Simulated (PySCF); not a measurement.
Gas-phase reaction: 2 SiF4 + 6 Cl → 2 SiCl3F + 3 F2

Method: PySCF energies plus ideal-gas RRHO corrections (1 bar). † marks an energy on the PBE0/def2-TZVP geometry and frequencies; other levels use their own. CCSD(T) freezes the core. Open shells (unrestricted): Cl (multiplicity 2, electronic degeneracy 6); the rest are closed-shell singlets. Spin-orbit splitting is ignored; it lowers the true energy and changes the entropy of Cl. B3LYP is the form with VWN-RPA correlation. CCSD(T) isn't extrapolated to the basis-set limit; its ΔH°(298 K) is 720.2 kJ in def2-SVP and 739.9 kJ in def2-TZVPP. The harmonic model lacks anharmonicity and excited electronic states, which grow with temperature; levels with a mode under 35 cm⁻¹ are left out.

```tsv
level	ΔE electronic, kJ	ΔH°(298 K), kJ	ΔS°(298 K), J/K	ΔG°(1200 K), kJ
B3LYP/def2-TZVP†	733	727	-308	1104
CCSD(T)/def2-SVP†	727	720	-308	1097
CCSD(T)/def2-TZVPP†	746	740	-308	1117
M06-2X/def2-TZVP†	743	736	-308	1113
PBE/def2-TZVP†	490	484	-308	861
PBE0/def2-SVP†	548	542	-308	919
PBE0/def2-TZVP	631	625	-308	1002
ωB97M-V/def2-TZVP†	632	626	-308	1003
```
ΔH° is lowest at PBE/def2-TZVP† and highest at CCSD(T)/def2-TZVPP†. No reference value is set beside these.
